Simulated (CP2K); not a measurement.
CP2K 2026.2, DFT, PBE, Gaussian and plane waves, DZVP-MOLOPT bases, GTH-PBE potentials: BiSb, atoms displaced (from the phase in space group 160, mp-1227290), 2 atoms. Basis and mesh were picked for this test and aren't claimed converged.

- cell: 4.73, 4.73, 4.73 Å; 56.1, 56.1, 56.1°
- distance to the nearest atom: 3.01 to 3.01 Å
- task: scf
- basis: Sb=DZVP-MOLOPT-SR-GTH-q5 Bi=DZVP-MOLOPT-SR-GTH-q5
- GLOBAL/RUN_TYPE: ENERGY_FORCE
- GLOBAL/PRINT_LEVEL: LOW
- QS/METHOD: GPW
- QS/EPS_DEFAULT: 1e-12
- MGRID/CUTOFF: 400 Ry
- MGRID/REL_CUTOFF: 50 Ry
- SCF/SCF_GUESS: ATOMIC
- SCF/EPS_SCF: 1e-06
- SCF/MAX_SCF: 150
- SCF/DIAGONALIZATION/ALGORITHM: STANDARD
- SCF/ADDED_MOS: 6
- SCF/SMEAR/METHOD: FERMI_DIRAC
- SCF/SMEAR/ELECTRONIC_TEMPERATURE: [K] 300
- KPOINTS/SCHEME: MONKHORST-PACK 6 6 6
- KPOINTS/GAMMA_CENTERED: T
- GLOBAL/PREFERRED_DIAG_LIBRARY: ELPA (default)
- MGRID/NGRIDS: 4 (default)
- basis functions: 26

Settings of this run: SCF/MIXING/METHOD = KERKER_MIXING, SCF/MIXING/ALPHA = 0.4, SCF/MIXING/NBUFFER = 8, SCF/MIXING/BETA = 0.5, SCF/MIXING/NMIXING = 2; 2 ranks.

```
step        method  convergence  change of energy (Ha)
----  ------------  -----------  ---------------------
1      NoMix/Diag.   0.37743140              -1.11E+01
2     Kerker/Diag.   0.04395167              -1.68E-02
3     Kerker/Diag.   0.00804957               1.78E-02
4     Kerker/Diag.   0.00160115               1.54E-02
5     Kerker/Diag.   0.00043987               1.04E-02
6     Kerker/Diag.   0.00026960               6.62E-03
7     Kerker/Diag.   0.00016989               4.17E-03
8     Kerker/Diag.   0.00010856               2.62E-03
9     Kerker/Diag.   0.00007375               1.63E-03
10    Kerker/Diag.   0.00004942               1.02E-03
11    Kerker/Diag.   0.00003320               6.33E-04
12    Kerker/Diag.   0.00002230               3.93E-04
13    Kerker/Diag.   0.00001492               2.43E-04
14    Kerker/Diag.   0.00000995               1.50E-04
15    Kerker/Diag.   0.00000662               9.25E-05
16    Kerker/Diag.   0.00000440               5.68E-05
17    Kerker/Diag.   0.00000292               3.48E-05
18    Kerker/Diag.   0.00000193               2.13E-05
19    Kerker/Diag.   0.00000128               1.29E-05
20    Kerker/Diag.   0.00000085               7.84E-06
```

It converged after 20 SCF steps.

Question: Which change of one setting makes this cycle converge in far fewer steps?

Answer: This is not unique; one that fits is SCF/MIXING/METHOD = PULAY_MIXING (8 SCF steps) or SCF/MIXING/METHOD = BROYDEN_MIXING (10 SCF steps), all else kept. The first change moves the result by: energy under 0.001 meV/atom, forces (largest component) 0.0036 meV/Å. Counts are of single runs.
